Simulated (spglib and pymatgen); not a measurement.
Space group Pm-3m (No. 221); a = b = c = 3.274 Å, α = β = γ = 90.00°

```json
[
 {"atom": "Mg", "site": "1b", "symmetry": "m-3m", "x": "0.5000", "y": "0.5000", "z": "0.5000"},
 {"atom": "Au", "site": "1a", "symmetry": "m-3m", "x": "0.0000", "y": "0.0000", "z": "0.0000"}
]
```

**Question.** Decompose the zone-centre vibrations into irreducible representations and say which are IR or Raman active.

**Answer.** Point group m-3m, 2 atoms in the primitive cell, 6 modes. Γ = 2T1u. Acoustic: T1u. IR active: T1u. Raman active: none. Silent: none. (Labels as in phonopy's character tables, standard setting.)

Coordinates from mp-437 of the Materials Project (computed, not measured). Worked out with spglib and pymatgen to 0.01 Å.
